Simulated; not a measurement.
Potential energy curve for SiH, doublet.

Level of theory: SC NEVPT2 on CASSCF(5,5)/cc-pVTZ, frozen core.

The batch members p0 to p22 hold the bond at 1.15, 1.22, 1.28, 1.38, 1.45, 1.48, 1.53, 1.59, 1.61, 1.70, 1.78, 1.91, 2.07, 2.31, 2.52, 2.77, 3.02, 3.40, 3.78, 4.17, 4.62, 5.29, 6.11 Å.

Input:

Input for the program:
```yaml
# input.yaml
basis:
  gaussian: { orbitals: cc-pvtz }
correlation:
  method: sc_nevpt2
  electrons: outside_noble_gas
  active_space:
    shells:
      - { l: s, shell: 3, species: Si }
      - { l: p, shell: 3, species: Si }
      - { l: s, shell: 1, species: H }
    window: { electrons: 5, orbitals: 5 }
scf:
  omitted_lower_state_checks: [cluster_reference, increment]
batch:
  members: [p0.yaml, p1.yaml, p2.yaml, p3.yaml, p4.yaml, p5.yaml, p6.yaml, p7.yaml, p8.yaml, p9.yaml, p10.yaml, p11.yaml, p12.yaml, p13.yaml, p14.yaml, p15.yaml, p16.yaml, p17.yaml, p18.yaml, p19.yaml, p20.yaml, p21.yaml, p22.yaml]

# p11.yaml, one of the 23 members of this batch
crystal:
  periodic: [false, false, false]
  atoms:
    - { symbol: Si, position_ang: [0.0, 0.0, 0.0] }
    - { symbol: H, position_ang: [0.0, 0.0, 1.91] }
total_charge: 0
magnetization:
  spin_polarized: false
  initial_magnetization: 1
```

Lines of the output on each member:

```
Member 2: Total energy: -7877.65443736 eV, -289.4984609070 hartree
Member 2: Checks for a lower state left out: starts, cluster_reference, orbital_swaps, neighbouring_geometries, increment
Member 1: Total energy: -7877.16799204 eV, -289.4805843711 hartree
Member 1: Checks for a lower state left out: starts, cluster_reference, orbital_swaps, neighbouring_geometries, increment
Member 3: Total energy: -7878.13568718 eV, -289.5161465118 hartree
Member 3: Checks for a lower state left out: starts, cluster_reference, orbital_swaps, neighbouring_geometries, increment
Member 0: Total energy: -7876.33948981 eV, -289.4501374758 hartree
Member 0: Checks for a lower state left out: starts, cluster_reference, orbital_swaps, neighbouring_geometries, increment
Member 5: Total energy: -7878.33214786 eV, -289.5233663084 hartree
Member 5: Checks for a lower state left out: starts, cluster_reference, orbital_swaps, neighbouring_geometries, increment
Member 4: Total energy: -7878.29635285 eV, -289.5220508663 hartree
Member 4: Checks for a lower state left out: starts, cluster_reference, orbital_swaps, neighbouring_geometries, increment
Member 6: Total energy: -7878.35613790 eV, -289.5242479264 hartree
Member 6: Checks for a lower state left out: starts, cluster_reference, orbital_swaps, neighbouring_geometries, increment
Member 7: Total energy: -7878.33552695 eV, -289.5234904876 hartree
Member 7: Checks for a lower state left out: starts, cluster_reference, orbital_swaps, neighbouring_geometries, increment
Member 8: Total energy: -7878.31925110 eV, -289.5228923614 hartree
Member 8: Checks for a lower state left out: starts, cluster_reference, orbital_swaps, neighbouring_geometries, increment
Member 9: Total energy: -7878.20464976 eV, -289.5186808396 hartree
Member 9: Checks for a lower state left out: starts, cluster_reference, orbital_swaps, neighbouring_geometries, increment
Member 10: Total energy: -7878.05812713 eV, -289.5132962324 hartree
Member 10: Checks for a lower state left out: starts, cluster_reference, orbital_swaps, neighbouring_geometries, increment
Member 11: Total energy: -7877.76835817 eV, -289.5026474198 hartree
Member 11: Checks for a lower state left out: starts, cluster_reference, orbital_swaps, neighbouring_geometries, increment
Member 12: Total energy: -7877.37721875 eV, -289.4882733111 hartree
Member 12: Checks for a lower state left out: starts, cluster_reference, orbital_swaps, neighbouring_geometries, increment
Member 13: Total energy: -7876.81011702 eV, -289.4674327070 hartree
Member 13: Checks for a lower state left out: starts, cluster_reference, orbital_swaps, neighbouring_geometries, increment
Member 14: Total energy: -7876.38532867 eV, -289.4518220227 hartree
Member 14: Checks for a lower state left out: starts, cluster_reference, orbital_swaps, neighbouring_geometries, increment
Member 15: Total energy: -7875.99655257 eV, -289.4375347647 hartree
Member 15: Checks for a lower state left out: starts, cluster_reference, orbital_swaps, neighbouring_geometries, increment
Member 16: Total energy: -7875.73627982 eV, -289.4279699177 hartree
Member 16: Checks for a lower state left out: starts, cluster_reference, orbital_swaps, neighbouring_geometries, increment
Member 17: Total energy: -7875.53145387 eV, -289.4204427029 hartree
Member 17: Checks for a lower state left out: starts, cluster_reference, orbital_swaps, increment
Member 18: Total energy: -7875.45134098 eV, -289.4174986084 hartree
Member 18: Checks for a lower state left out: starts, cluster_reference, orbital_swaps, increment
Member 19: Total energy: -7875.42044475 eV, -289.4163631929 hartree
Member 19: Checks for a lower state left out: starts, cluster_reference, orbital_swaps, increment
Member 21: Total energy: -7875.33401155 eV, -289.4131868313 hartree
Member 21: Checks for a lower state left out: starts, cluster_reference, orbital_swaps, increment
Member 22: Total energy: -7875.33406144 eV, -289.4131886648 hartree
Member 22: Checks for a lower state left out: starts, cluster_reference, orbital_swaps, increment
Member 20: Total energy: -7875.33909783 eV, -289.4133737487 hartree
Member 20: Checks for a lower state left out: starts, cluster_reference, orbital_swaps, increment
```
